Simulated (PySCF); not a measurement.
Excitations are Tamm–Dancoff values on a coarser integration grid. The basis has no diffuse functions, so Rydberg states are missing or too high.

Cartesian coordinates (Å):
SMILES: C(NC=O)=O
```xyz
8

O      1.4710    -1.3412    -0.0072
C      1.2494    -0.1691    -0.0249
N     -0.0023     0.4304    -0.0083
C     -1.2475    -0.1815     0.0318
O     -1.4564    -1.3558     0.0596
H      2.0463     0.5994    -0.0579
H     -0.0078     1.4387    -0.0279
H     -2.0527     0.5790     0.0348
```
Charge 0, multiplicity 1.

Problem. What S1 excitation (TDA), dipole moment, total energy, S1 oscillator strength and vertical ionisation energy (Delta-SCF) does PBE0-D4/def2-TZVP in PySCF give?

Solution. 
```
Item                                          Result
--------------------------------------  ------------
S1 excitation (TDA)                          4.38 eV
dipole moment                                 5.62 D
total energy                            -283.0248 Ha
S1 oscillator strength                         0.002
vertical ionisation energy (Delta-SCF)       9.97 eV
```
